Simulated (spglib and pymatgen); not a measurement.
This cell was written in a non-standard basis with a shifted origin.

```cif
data_H4Cu8O20P4
_chemical_formula_sum 'Cu8 H4 O20 P4'
_space_group_name_H-M_alt 'P 1'
_space_group_IT_number 1
_cell_length_a 10.40354
_cell_length_b 13.20695
_cell_length_c 11.78232
_cell_angle_alpha 92.373
_cell_angle_beta 53.662
_cell_angle_gamma 141.974
loop_
_space_group_symop_operation_xyz
  'x, y, z'
loop_
_atom_site_label
_atom_site_type_symbol
_atom_site_fract_x
_atom_site_fract_y
_atom_site_fract_z
_atom_site_occupancy
Cu1 Cu 0.69308 0.00752 0.58413 1
Cu2 Cu 0.96258 0.52582 0.20433 1
Cu3 Cu 0.96258 0.02582 0.20433 1
Cu4 Cu 0.95778 0.52342 0.70673 1
Cu5 Cu 0.22728 0.54172 0.32693 1
Cu6 Cu 0.95028 0.76472 0.32693 1
Cu7 Cu 0.97008 0.78452 0.58413 1
Cu8 Cu 0.95778 0.02342 0.70673 1
H1 H 0.59198 0.90642 0.24723 1
H2 H 0.74498 0.55942 0.24723 1
H3 H 0.17538 0.98982 0.66383 1
H4 H 0.32838 0.64282 0.66383 1
O1 O 0.68688 0.50132 0.35333 1
O2 O 0.28028 0.38432 0.00373 1
O3 O 0.43868 0.96352 0.42453 1
O4 O 0.43788 0.75232 0.35333 1
O5 O 0.94328 0.25772 0.57413 1
O6 O 0.68228 0.99672 0.86993 1
O7 O 0.23348 0.04792 0.55773 1
O8 O 0.95588 0.98072 0.90733 1
O9 O 0.96448 0.56852 0.00373 1
O10 O 0.51108 0.32552 0.04113 1
O11 O 0.48168 0.58572 0.48653 1
O12 O 0.12288 0.14772 0.42453 1
O13 O 0.73988 0.55432 0.57413 1
O14 O 0.23808 0.55252 0.04113 1
O15 O 0.79748 0.40152 0.48653 1
O16 O 0.18048 0.99492 0.33693 1
O17 O 0.40928 0.22372 0.86993 1
O18 O 0.97708 0.29152 0.33693 1
O19 O 0.48248 0.79692 0.55773 1
O20 O 0.64008 0.16492 0.90733 1
P1 P 0.93908 0.25352 0.70903 1
P2 P 0.47428 0.28872 0.70903 1
P3 P 0.98128 0.29572 0.20203 1
P4 P 0.44608 0.26052 0.20203 1
```

Question: What is the symmetry of this crystal? Give space group, standard cell and sites.

Answer: Orthorhombic, point group mmm, Pearson symbol oP36; the primitive cell holds 36 atoms. Sites, in one of the equivalent choices of origin:

Space group Pnnm (No. 58); a = 8.1357 Å, b = 8.5225 Å, c = 5.9666 Å, α = 90.00°, β = 90.00°, γ = 90.00°

```tsv
atom	site	symmetry	x	y	z
Cu	4f	..2	0.0000	0.5000	0.2488
Cu	4g	..m	0.1385	0.1286	0.0000
H	4g	..m	0.4235	0.2083	0.0000
P	4g	..m	0.2324	0.7465	0.0000
O	4g	..m	0.1365	0.5856	0.0000
O	4g	..m	0.1017	0.8814	0.0000
O	8h	1	0.1579	0.2586	0.2896
O	4g	..m	0.3755	0.1022	0.0000
```

Structure: Materials Project mp-510654, relaxed with DFT. (spglib and pymatgen; tolerance 0.01 Å.)
